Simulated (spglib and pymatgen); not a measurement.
Input:

```cif
data_FeLiO7P2
_chemical_formula_sum 'Li1 Fe1 P2 O7'
_space_group_name_H-M_alt 'P 1'
_space_group_IT_number 1
_cell_length_a 5.27411
_cell_length_b 5.27411
_cell_length_c 4.56605
_cell_angle_alpha 98.572
_cell_angle_beta 98.572
_cell_angle_gamma 102.431
loop_
_space_group_symop_operation_xyz
  'x, y, z'
loop_
_atom_site_label
_atom_site_type_symbol
_atom_site_fract_x
_atom_site_fract_y
_atom_site_fract_z
_atom_site_occupancy
Li1 Li 0.24926 0.75074 0.00000 1
Fe1 Fe 0.87362 0.12638 0.00000 1
P1 P 0.33224 0.25302 0.59003 1
P2 P 0.74698 0.66776 0.40997 1
O1 O 0.53728 0.12768 0.74497 1
O2 O 0.87232 0.46272 0.25503 1
O3 O 0.18349 0.07275 0.29016 1
O4 O 0.92725 0.81651 0.70984 1
O5 O 0.15715 0.34861 0.80246 1
O6 O 0.65139 0.84285 0.19754 1
O7 O 0.47418 0.52582 0.50000 1
```

Task: Find the space group, the conventional cell and the occupied Wyckoff positions.

Result: Monoclinic, point group 2, Pearson symbol mS22; the primitive cell holds 11 atoms. Sites, in one of the equivalent choices of origin:

Space group C2 (No. 5); a = 6.6073 Å, b = 8.2224 Å, c = 4.5660 Å, α = 90.00°, β = 103.77°, γ = 90.00°

```json
[
 {"atom": "Li", "site": "2a", "symmetry": "2", "x": "0.0000", "y": "0.7507", "z": "0.0000"},
 {"atom": "Fe", "site": "2a", "symmetry": "2", "x": "0.0000", "y": "0.1264", "z": "0.0000"},
 {"atom": "P", "site": "4c", "symmetry": "1", "x": "0.2074", "y": "0.4604", "z": "0.4100"},
 {"atom": "O", "site": "4c", "symmetry": "1", "x": "0.1675", "y": "0.2952", "z": "0.2550"},
 {"atom": "O", "site": "4c", "symmetry": "1", "x": "0.1281", "y": "0.9446", "z": "0.2902"},
 {"atom": "O", "site": "4c", "symmetry": "1", "x": "0.2471", "y": "0.5957", "z": "0.1975"},
 {"atom": "O", "site": "2b", "symmetry": "2", "x": "0.5000", "y": "0.0258", "z": "0.5000"}
]
```

Structure: Materials Project mp-26181, relaxed with DFT. Worked out with spglib and pymatgen to 0.01 Å.
